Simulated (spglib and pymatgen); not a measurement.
Space group Pnma (No. 62); a = 13.5992 Å, b = 8.0371 Å, c = 6.3389 Å, α = 90.00°, β = 90.00°, γ = 90.00°

| atom | site | symmetry | x | y | z |
|---|---|---|---|---|---|
| Na | 4a | -1 | 0.0000 | 0.0000 | 0.0000 |
| Na | 4c | .m. | 0.2294 | 0.7500 | 0.4829 |
| Co | 4c | .m. | 0.0913 | 0.2500 | 0.4059 |
| Cl | 8d | 1 | 0.1665 | 0.0271 | 0.2563 |
| Cl | 4c | .m. | 0.0910 | 0.2500 | 0.7602 |
| Cl | 4c | .m. | 0.4370 | 0.2500 | 0.2329 |

List all atoms of the conventional cell.

28 atoms, in fractional coordinates:

| atom | x | y | z |
|---|---|---|---|
| Na | 0.0000 | 0.0000 | 0.0000 |
| Na | 0.0000 | 0.5000 | 0.0000 |
| Na | 0.5000 | 0.0000 | 0.5000 |
| Na | 0.5000 | 0.5000 | 0.5000 |
| Na | 0.2294 | 0.7500 | 0.4829 |
| Na | 0.2706 | 0.2500 | 0.9829 |
| Na | 0.7294 | 0.7500 | 0.0171 |
| Na | 0.7706 | 0.2500 | 0.5171 |
| Co | 0.0913 | 0.2500 | 0.4059 |
| Co | 0.4087 | 0.7500 | 0.9059 |
| Co | 0.5913 | 0.2500 | 0.0941 |
| Co | 0.9087 | 0.7500 | 0.5941 |
| Cl | 0.1665 | 0.0271 | 0.2563 |
| Cl | 0.1665 | 0.4729 | 0.2563 |
| Cl | 0.3335 | 0.5271 | 0.7563 |
| Cl | 0.3335 | 0.9729 | 0.7563 |
| Cl | 0.6665 | 0.0271 | 0.2437 |
| Cl | 0.6665 | 0.4729 | 0.2437 |
| Cl | 0.8335 | 0.5271 | 0.7437 |
| Cl | 0.8335 | 0.9729 | 0.7437 |
| Cl | 0.0910 | 0.2500 | 0.7602 |
| Cl | 0.4090 | 0.7500 | 0.2602 |
| Cl | 0.5910 | 0.2500 | 0.7398 |
| Cl | 0.9090 | 0.7500 | 0.2398 |
| Cl | 0.0630 | 0.7500 | 0.7329 |
| Cl | 0.4370 | 0.2500 | 0.2329 |
| Cl | 0.5630 | 0.7500 | 0.7671 |
| Cl | 0.9370 | 0.2500 | 0.2671 |

Structure: Materials Project mp-27402, relaxed with DFT. Analysis: spglib and pymatgen, 0.01 Å.
